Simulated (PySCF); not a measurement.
Gas-phase reaction: 2 SiHF2 + SiH2F2 → 2 SiF3 + SiH4

Energies from PySCF (xtb for GFN2), thermal terms from the rigid-rotor harmonic-oscillator model, ideal gas at 1 bar. † marks an energy on the PBE0/def2-TZVP geometry and frequencies; other levels use their own. CCSD(T) freezes the core. 6-31G* has spherical d functions here. Open shells (unrestricted): SiHF2 (multiplicity 2), SiF3 (multiplicity 2); the rest are closed-shell singlets. GFN2 has no spin-polarisation term. SiHF2: computed as isolated molecules; such fragments, hydroxides, amides, oligomers or adducts are transient or little studied in the gas. CCSD(T) isn't extrapolated to the basis-set limit; its ΔH°(298 K) is -11.4 kJ in def2-SVP and -13.8 kJ in def2-TZVPP. The harmonic model lacks anharmonicity and excited electronic states, which grow with temperature; levels with a mode under 35 cm⁻¹ are left out.

| level | ΔE electronic, kJ | ΔH°(298 K), kJ | ΔS°(298 K), J/K | ΔG°(1200 K), kJ |
|---|---|---|---|---|
| CCSD(T)/def2-SVP† | -10 | -11 | -36 | 30 |
| GFN2-xTB | 125 | 124 | -36 | 168 |
| HF/6-31G* | -8 | -11 | -36 | 29 |
| PBE0/def2-QZVP† | -11 | -12 | -36 | 29 |
| PBE0/def2-SVP† | -9 | -11 | -36 | 30 |
| LDA/def2-TZVP† | -15 | -17 | -36 | 25 |
| ωB97M-V/def2-TZVP† | -7 | -8 | -36 | 33 |
| ωB97X-V/def2-TZVP† | -7 | -8 | -36 | 33 |
ΔH° is lowest at LDA/def2-TZVP† and highest at GFN2-xTB. No reference value is set beside these.
